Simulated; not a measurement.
# MnIn2Se2S2 monolayer: trends of the computed U

Linear response gives U from how a shell's filling answers a small shift of its potential. The runs below do this for MnIn2Se2S2 monolayer.

Program: an electronic-structure code. Level of theory: functionals named at each step; plane waves, U on orthogonalised atomic orbitals unless named otherwise, collinear spin, no spin–orbit coupling. Results are calculated unless marked as measured.

This is a report of a sequence of runs, with most program output left out.

### 1. The starting structure

The cell holds 7 atoms: 1 Mn, 2 Se, 2 S and 2 In. Cell: a = 4.073 Å, b = 4.073 Å, c = 24.771 Å, α = 90.0°, β = 90.0°, γ = 120.0°. It derives from MnIn2Se2S2. one layer cut from the bulk crystal, unrelaxed, 15 A of vacuum. Vacuum lies along c.

Coordinates:

```cif
data_structure
_symmetry_space_group_name_H-M 'P 1'
_symmetry_Int_Tables_number 1
_cell_length_a 4.0735
_cell_length_b 4.0735
_cell_length_c 24.7713
_cell_angle_alpha 90.000
_cell_angle_beta 90.000
_cell_angle_gamma 120.000
_cell_volume 355.97
loop_
_atom_site_label
_atom_site_type_symbol
_atom_site_fract_x
_atom_site_fract_y
_atom_site_fract_z
_atom_site_occupancy
Mn1 Mn 0.00000 0.00000 0.33675 1
Se2 Se 0.66667 0.33333 0.30277 1
S3 S 0.00000 0.00000 0.43645 1
In4 In 0.66667 0.33333 0.48789 1
S5 S 0.33333 0.66667 0.54730 1
In6 In 0.33333 0.66667 0.64837 1
Se7 Se 0.66667 0.33333 0.69723 1
```

The cell comes from a database of computed structures, and need not be the one that the compound takes in experiment.

### 2. The reference order

The response depends on the magnetic state, so a state is chosen first, with a typed U.

One start converged, under PBEsol with U = 3.92 eV on Mn d, ortho-atomic projectors.

input.yaml

```yaml
crystal:
  lattice:
    - [4.073499722, 0.0, 0.0]
    - [-2.036749861, 3.527754241, 0.0]
    - [0.0, 0.0, 24.771321]
  atoms:
    - { symbol: Mn, position: [0.0, 0.0, 0.336747], spin: 4.5 }
    - { symbol: Se, position: [0.666666667, 0.333333333, 0.302769] }
    - { symbol: S, position: [0.0, 0.0, 0.436446] }
    - { symbol: In, position: [0.666666667, 0.333333333, 0.487887] }
    - { symbol: S, position: [0.333333333, 0.666666667, 0.547304] }
    - { symbol: In, position: [0.333333333, 0.666666667, 0.648374] }
    - { symbol: Se, position: [0.666666667, 0.333333333, 0.697231] }
magnetization:
  spin_polarized: true
kpoints:
  mp_grid: { grid: [7, 7, 1] }
hamiltonian:
  xc: pbesol
  hubbard:
    sites: [{ species: Mn, l: d, u_eff: 3.92 }]
    projectors: ortho-atomic
scf:
  occupations: { method: fermi_dirac, width: 0.05 }
output:
  eigenvalues: true
```

Launch:

```console
> dft run input.yaml --threads 4 --pin off --max-ram 8192MiB --backend cpu --events-out ev --progress --plain --runs-dir out
```

Run time: 14 s. Hardware: 4 threads of Arm Neoverse V1, shared host; peak memory 0.95 GiB.

Spin moment in the sphere by atom:

```csv
atom,spin moment in the sphere (μB)
Mn1,4.29
Se2,-0.08
S3,-0.01
In4,0.01
S5,0.01
In6,0.00
Se7,-0.01
```

### 3. PBE, q-mesh 2×2×1

A mesh of wavevectors stands for a supercell in which the shifted site is farther from its images.

Changes to input.yaml since step 2:

```diff
@@ -6,3 +6,3 @@
   atoms:
-    - { symbol: Mn, position: [0.0, 0.0, 0.336747], spin: 4.5 }
+    - { symbol: Mn, position: [0.0, 0.0, 0.336747], spin: 4.7 }
     - { symbol: Se, position: [0.666666667, 0.333333333, 0.302769] }
@@ -16,8 +16,9 @@
 kpoints:
-  mp_grid: { grid: [7, 7, 1] }
+  mp_grid: { grid: [6, 6, 1] }
 hamiltonian:
-  xc: pbesol
+  xc: pbe
   hubbard:
-    sites: [{ species: Mn, l: d, u_eff: 3.92 }]
+    sites: [{ species: Mn, l: d, u_eff: linear-response }]
     projectors: ortho-atomic
+    lr: { qmesh: [2, 2, 1] }
 scf:
```

Wall time 1.7 min (4 threads); peak memory 1.7 GiB; 6.5 min of CPU time.

Site by site:

```csv
site,electrons,χ₀ (1/eV),χ (1/eV),U (eV)
Mn1,5.423,-0.3394,-0.1322,4.61
```

For Mn1 the on-site elements alone give 1/χ₀ − 1/χ = 4.62 eV, the inverses of the full matrices 4.60 eV, and the program reports 4.61 eV, after an interpolation towards a dense mesh that it makes on unshifted meshes and on single cells of several shells. The state, moments and gap printed next belong to the closing SCF at this U.

This step gave:

```
magnetization  : 4.668 μB
final state    : ferromagnetic
largest moment : 4.326 μB
```

U on Mn is 4.61 eV.

### 4. PBE, q-mesh 2×2×1, from U = 3 eV

The response is now measured on a state that already has a U. Where the value that comes out equals the one put in, U is self-consistent.

Changes to input.yaml since step 3:

```diff
@@ -20,3 +20,3 @@
   hubbard:
-    sites: [{ species: Mn, l: d, u_eff: linear-response }]
+    sites: [{ species: Mn, l: d, u_eff: linear-response, starting_u: 3.0 }]
     projectors: ortho-atomic
```

It took 95 s on 4 threads; peak memory 1.7 GiB; 6.1 min of CPU time.

Bare and screened response, and U:

```
site  electrons  χ₀ (1/eV)  χ (1/eV)  U (eV)
 Mn1      5.309    -0.1640  -0.09669    4.23
```

For Mn1 the on-site elements alone give 1/χ₀ − 1/χ = 4.25 eV, the inverses of the full matrices 4.22 eV, and the program reports 4.23 eV, after an interpolation towards a dense mesh that it makes on unshifted meshes and on single cells of several shells. The state, moments and gap printed next belong to the closing SCF at this U.

Numbers from this step:

| Quantity | Value |
| --- | --- |
| magnetization | 4.664 μB |
| final state | ferromagnetic |
| largest moment | 4.309 μB |

U on Mn is 4.23 eV here against 4.61 eV (-8 %) in the run that differs in the starting U alone (PBE, q-mesh 2×2×1), at 0.94 times its CPU time.

### 5. PBE, q-mesh 2×2×1, from U = 1.5 eV

Changes to input.yaml since step 4:

```diff
@@ -20,3 +20,3 @@
   hubbard:
-    sites: [{ species: Mn, l: d, u_eff: linear-response, starting_u: 3.0 }]
+    sites: [{ species: Mn, l: d, u_eff: linear-response, starting_u: 1.5 }]
     projectors: ortho-atomic
```

Wall time 94 s (4 threads); peak memory 1.6 GiB.

Bare and screened response, and U:

```csv
site,electrons,χ₀ (1/eV),χ (1/eV),U (eV)
Mn1,5.364,-0.2290,-0.1139,4.40
```

For Mn1 the on-site elements alone give 1/χ₀ − 1/χ = 4.41 eV, the inverses of the full matrices 4.38 eV, and the program reports 4.40 eV, after an interpolation towards a dense mesh that it makes on unshifted meshes and on single cells of several shells. The state, moments and gap printed next belong to the closing SCF at this U.

Numbers from this step:

```yaml
magnetization: 4.665 μB
final_state: ferromagnetic
largest_moment: 4.316 μB
```

U on Mn is 4.40 eV here against 4.23 eV (+4 %) in the run that differs in the starting U alone (PBE, q-mesh 2×2×1, from U = 3 eV), at 1.00 times its CPU time.

### 6. PBE, q-mesh 2×2×1, strain in the plane to area × 0.92

A change of volume alters both the overlap and the screening, so U need not stay put.

The cell differs from that of the last finished run.

Changes to input.yaml since step 5:

```diff
@@ -2,4 +2,4 @@
   lattice:
-    - [4.073499722, 0.0, 0.0]
-    - [-2.036749861, 3.527754241, 0.0]
+    - [3.9071636754, 0.0, 0.0]
+    - [-1.9535818377, 3.3837029991, 0.0]
     - [0.0, 0.0, 24.771321]
@@ -20,3 +20,3 @@
   hubbard:
-    sites: [{ species: Mn, l: d, u_eff: linear-response, starting_u: 1.5 }]
+    sites: [{ species: Mn, l: d, u_eff: linear-response }]
     projectors: ortho-atomic
```

Run time: 92 s. Hardware: 4 threads; peak memory 1.5 GiB.

The response of each shell:

```
site  electrons  χ₀ (1/eV)  χ (1/eV)  U (eV)
 Mn1      5.469    -0.3528   -0.1343    4.61
```

For Mn1 the on-site elements alone give 1/χ₀ − 1/χ = 4.61 eV, the inverses of the full matrices 4.61 eV, and the program reports 4.61 eV. The state, moments and gap printed next belong to the closing SCF at this U.

This step gave:

| Quantity | Value |
| --- | --- |
| magnetization | 4.715 μB |
| final state | ferromagnetic |
| largest moment | 4.235 μB |

U on Mn is 4.61 eV here against 4.61 eV (+0.1 %) in the run that differs in the volume alone (PBE, q-mesh 2×2×1), at 0.91 times its CPU time.

### 7. PBE, q-mesh 2×2×1, 0.25 electrons a magnetic atom

Added charge changes the screening, and the filling of the shell where it goes there.

Changes to input.yaml since step 6:

```diff
@@ -2,4 +2,4 @@
   lattice:
-    - [3.9071636754, 0.0, 0.0]
-    - [-1.9535818377, 3.3837029991, 0.0]
+    - [4.073499722, 0.0, 0.0]
+    - [-2.036749861, 3.527754241, 0.0]
     - [0.0, 0.0, 24.771321]
@@ -15,2 +15,3 @@
   spin_polarized: true
+total_charge: -0.25
 kpoints:
@@ -24,3 +25,3 @@
 scf:
-  occupations: { method: fermi_dirac, width: 0.05 }
+  occupations: { method: fermi_dirac, width: 0.1 }
 output:
```

Elapsed: 1.7 min, on 4 threads; peak memory 1.7 GiB; 6.6 min of CPU time.

Site by site:

```csv
site,electrons,χ₀ (1/eV),χ (1/eV),U (eV)
Mn1,5.436,-0.3369,-0.1337,4.51
```

For Mn1 the on-site elements alone give 1/χ₀ − 1/χ = 4.51 eV, the inverses of the full matrices 4.50 eV, and the program reports 4.51 eV, after an interpolation towards a dense mesh that it makes on unshifted meshes and on single cells of several shells. The state, moments and gap printed next belong to the closing SCF at this U.

This step gave:

* magnetization: 4.72 μB
* final state: ferromagnetic
* largest moment: 4.332 μB

U on Mn is 4.51 eV. No earlier run differs from this one in a single respect, so no shift is read off.

### 8. PBE, q-mesh 2×2×1, from U = 6 eV

Changes to input.yaml since step 7:

```diff
@@ -15,3 +15,2 @@
   spin_polarized: true
-total_charge: -0.25
 kpoints:
@@ -21,3 +20,3 @@
   hubbard:
-    sites: [{ species: Mn, l: d, u_eff: linear-response }]
+    sites: [{ species: Mn, l: d, u_eff: linear-response, starting_u: 6.0 }]
     projectors: ortho-atomic
@@ -25,3 +24,3 @@
 scf:
-  occupations: { method: fermi_dirac, width: 0.1 }
+  occupations: { method: fermi_dirac, width: 0.05 }
 output:
```

The job ended after 97 s (4 threads; peak memory 1.7 GiB; 6.2 min of CPU time).

Bare and screened response, and U:

```csv
site,electrons,χ₀ (1/eV),χ (1/eV),U (eV)
Mn1,5.217,-0.08962,-0.06610,3.96
```

For Mn1 the on-site elements alone give 1/χ₀ − 1/χ = 3.97 eV, the inverses of the full matrices 3.95 eV, and the program reports 3.96 eV, after an interpolation towards a dense mesh that it makes on unshifted meshes and on single cells of several shells. The state, moments and gap printed next belong to the closing SCF at this U.

Numbers from this step:

```yaml
magnetization: 4.661 μB
final_state: ferromagnetic
largest_moment: 4.296 μB
```

U on Mn is 3.96 eV here against 4.40 eV (-10 %) in the run that differs in the starting U alone (PBE, q-mesh 2×2×1, from U = 1.5 eV), at 1.0 times its CPU time.

### 9. PBE, q-mesh 2×2×1, strain in the plane to area × 1.04

The cell differs from that of the last finished run.

Changes to input.yaml since step 8:

```diff
@@ -2,4 +2,4 @@
   lattice:
-    - [4.073499722, 0.0, 0.0]
-    - [-2.036749861, 3.527754241, 0.0]
+    - [4.1541709142, 0.0, 0.0]
+    - [-2.0770854571, 3.5976175428, 0.0]
     - [0.0, 0.0, 24.771321]
@@ -20,3 +20,3 @@
   hubbard:
-    sites: [{ species: Mn, l: d, u_eff: linear-response, starting_u: 6.0 }]
+    sites: [{ species: Mn, l: d, u_eff: linear-response }]
     projectors: ortho-atomic
```

Wall time 1.8 min (4 threads); peak memory 1.7 GiB; 6.8 min of CPU time.

Site by site:

| site | electrons | χ₀ (1/eV) | χ (1/eV) | U (eV) |
| --- | --- | --- | --- | --- |
| Mn1 | 5.404 | -0.3367 | -0.1317 | 4.61 |

For Mn1 the on-site elements alone give 1/χ₀ − 1/χ = 4.62 eV, the inverses of the full matrices 4.60 eV, and the program reports 4.61 eV, after an interpolation towards a dense mesh that it makes on unshifted meshes and on single cells of several shells. The state, moments and gap printed next belong to the closing SCF at this U.

This step gave:

- magnetization: 4.648 μB
- final state: ferromagnetic
- largest moment: 4.346 μB

U on Mn is 4.61 eV here against 4.61 eV (+0.0 %) in the run that differs in the volume alone (PBE, q-mesh 2×2×1, strain in the plane to area × 0.92), at 1.2 times its CPU time.

### 10. LDA, q-mesh 2×2×1

U mends what the functional lacks, so it depends on the functional.

Changes to input.yaml since step 9:

```diff
@@ -2,4 +2,4 @@
   lattice:
-    - [4.1541709142, 0.0, 0.0]
-    - [-2.0770854571, 3.5976175428, 0.0]
+    - [4.073499722, 0.0, 0.0]
+    - [-2.036749861, 3.527754241, 0.0]
     - [0.0, 0.0, 24.771321]
@@ -18,3 +18,3 @@
 hamiltonian:
-  xc: pbe
+  xc: lda
   hubbard:
```

Run time: 1.7 min. Hardware: 4 threads; peak memory 1.6 GiB.

Site by site:

```csv
site,electrons,χ₀ (1/eV),χ (1/eV),U (eV)
Mn1,5.455,-0.3980,-0.1394,4.66
```

For Mn1 the on-site elements alone give 1/χ₀ − 1/χ = 4.66 eV, the inverses of the full matrices 4.65 eV, and the program reports 4.66 eV, after an interpolation towards a dense mesh that it makes on unshifted meshes and on single cells of several shells. The state, moments and gap printed next belong to the closing SCF at this U.

This step gave:

```yaml
magnetization: 4.673 μB
final_state: ferromagnetic
largest_moment: 4.293 μB
```

U on Mn is 4.66 eV here against 4.61 eV (+1 %) in the run that differs in the functional alone (PBE, q-mesh 2×2×1), at 1.0 times its CPU time.

### 11. PBEsol, q-mesh 2×2×1

Changes to input.yaml since step 10:

```diff
@@ -18,3 +18,3 @@
 hamiltonian:
-  xc: lda
+  xc: pbesol
   hubbard:
```

The job ended after 99 s (4 threads; peak memory 1.7 GiB).

Site by site:

```csv
site,electrons,χ₀ (1/eV),χ (1/eV),U (eV)
Mn1,5.426,-0.3461,-0.1333,4.61
```

For Mn1 the on-site elements alone give 1/χ₀ − 1/χ = 4.61 eV, the inverses of the full matrices 4.60 eV, and the program reports 4.61 eV, after an interpolation towards a dense mesh that it makes on unshifted meshes and on single cells of several shells. The state, moments and gap printed next belong to the closing SCF at this U.

Read from the output:

- magnetization: 4.679 μB
- final state: ferromagnetic
- largest moment: 4.318 μB

U on Mn is 4.61 eV here against 4.66 eV (-1 %) in the run that differs in the functional alone (LDA, q-mesh 2×2×1), at 0.98 times its CPU time.

### 12. PBE, q-mesh 2×2×1, strain in the plane to area × 1.08

The cell differs from that of the last finished run.

Changes to input.yaml since step 11:

```diff
@@ -2,4 +2,4 @@
   lattice:
-    - [4.073499722, 0.0, 0.0]
-    - [-2.036749861, 3.527754241, 0.0]
+    - [4.2333050899, 0.0, 0.0]
+    - [-2.1166525449, 3.6661497492, 0.0]
     - [0.0, 0.0, 24.771321]
@@ -18,3 +18,3 @@
 hamiltonian:
-  xc: pbesol
+  xc: pbe
   hubbard:
```

It took 1.8 min on 4 threads; peak memory 1.7 GiB.

The response of each shell:

```csv
site,electrons,χ₀ (1/eV),χ (1/eV),U (eV)
Mn1,5.388,-0.3352,-0.1314,4.62
```

For Mn1 the on-site elements alone give 1/χ₀ − 1/χ = 4.63 eV, the inverses of the full matrices 4.60 eV, and the program reports 4.62 eV, after an interpolation towards a dense mesh that it makes on unshifted meshes and on single cells of several shells. The state, moments and gap printed next belong to the closing SCF at this U.

This step gave:

- magnetization: 4.637 μB
- final state: ferromagnetic
- largest moment: 4.363 μB

U on Mn is 4.62 eV here against 4.61 eV (+0.2 %) in the run that differs in the volume alone (PBE, q-mesh 2×2×1, strain in the plane to area × 1.04), at 1.0 times its CPU time.

### 13. PBE, q-mesh 2×2×1, strain in the plane to area × 0.96

The cell differs from that of the last finished run.

Changes to input.yaml since step 12:

```diff
@@ -2,4 +2,4 @@
   lattice:
-    - [4.2333050899, 0.0, 0.0]
-    - [-2.1166525449, 3.6661497492, 0.0]
+    - [3.9911983145, 0.0, 0.0]
+    - [-1.9955991573, 3.4564791314, 0.0]
     - [0.0, 0.0, 24.771321]
```

The job ended after 96 s (4 threads; peak memory 1.6 GiB).

Bare and screened response, and U:

```csv
site,electrons,χ₀ (1/eV),χ (1/eV),U (eV)
Mn1,5.445,-0.3437,-0.1329,4.61
```

For Mn1 the on-site elements alone give 1/χ₀ − 1/χ = 4.61 eV, the inverses of the full matrices 4.60 eV, and the program reports 4.61 eV, after an interpolation towards a dense mesh that it makes on unshifted meshes and on single cells of several shells. The state, moments and gap printed next belong to the closing SCF at this U.

Numbers from this step:

```
magnetization  : 4.691 μB
final state    : ferromagnetic
largest moment : 4.292 μB
```

U on Mn is 4.61 eV here against 4.62 eV (-0.3 %) in the run that differs in the volume alone (PBE, q-mesh 2×2×1, strain in the plane to area × 1.08), at 0.89 times its CPU time.

### 14. PBE, q-mesh 2×2×1, from U = 4.5 eV

Changes to input.yaml since step 13:

```diff
@@ -2,4 +2,4 @@
   lattice:
-    - [3.9911983145, 0.0, 0.0]
-    - [-1.9955991573, 3.4564791314, 0.0]
+    - [4.073499722, 0.0, 0.0]
+    - [-2.036749861, 3.527754241, 0.0]
     - [0.0, 0.0, 24.771321]
@@ -20,3 +20,3 @@
   hubbard:
-    sites: [{ species: Mn, l: d, u_eff: linear-response }]
+    sites: [{ species: Mn, l: d, u_eff: linear-response, starting_u: 4.5 }]
     projectors: ortho-atomic
```

It took 97 s on 4 threads; peak memory 1.7 GiB.

Bare and screened response, and U:

| site | electrons | χ₀ (1/eV) | χ (1/eV) | U (eV) |
| --- | --- | --- | --- | --- |
| Mn1 | 5.260 | -0.1203 | -0.08057 | 4.09 |

For Mn1 the on-site elements alone give 1/χ₀ − 1/χ = 4.10 eV, the inverses of the full matrices 4.08 eV, and the program reports 4.09 eV, after an interpolation towards a dense mesh that it makes on unshifted meshes and on single cells of several shells. The state, moments and gap printed next belong to the closing SCF at this U.

This step gave:

```yaml
magnetization: 4.662 μB
final_state: ferromagnetic
largest_moment: 4.302 μB
```

U on Mn is 4.09 eV here against 3.96 eV (+3 %) in the run that differs in the starting U alone (PBE, q-mesh 2×2×1, from U = 6 eV), at 1.00 times its CPU time.

[end of part 1 of 2]

[Logs and program files are shortened in this print: banners, set-up blocks, solver, clock and traceback lines can be left out without a mark of their own.]

[Logs are printed without paths, hosts, clocks, repeated set-up lines and the standing remarks that a program may print on its own settings, such as how far it seeks lower states.]

[Hosts, paths, dates, database ids (printed as entryN), source tags and the programs' standing remarks are cut or masked in the printed files.]

[Where a cell is said to come from a database of computed structures, the database is the Materials Project.]
